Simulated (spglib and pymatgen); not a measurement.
## SrMgPt in Pnma

Space group Pnma (No. 62); a = 7.573 Å, b = 4.443 Å, c = 8.580 Å, α = β = γ = 90.00°

```csv
atom,site,symmetry,x,y,z
Sr,4c,.m.,0.0272,0.2500,0.8219
Mg,4c,.m.,0.1366,0.2500,0.4362
Pt,4c,.m.,0.2814,0.2500,0.1173
```

Question: Generate every atomic position in the conventional cell.

Answer: 12 atoms, in fractional coordinates:

```
atom       x       y       z
----  ------  ------  ------
Sr    0.0272  0.2500  0.8219
Sr    0.4728  0.7500  0.3219
Sr    0.5272  0.2500  0.6781
Sr    0.9728  0.7500  0.1781
Mg    0.1366  0.2500  0.4362
Mg    0.3634  0.7500  0.9362
Mg    0.6366  0.2500  0.0638
Mg    0.8634  0.7500  0.5638
Pt    0.2186  0.7500  0.6173
Pt    0.2814  0.2500  0.1173
Pt    0.7186  0.7500  0.8827
Pt    0.7814  0.2500  0.3827
```

The structure is the DFT-relaxed one (GGA, GGA+U or r2SCAN) of Materials Project entry mp-1103033. Analysis: spglib and pymatgen, 0.01 Å.
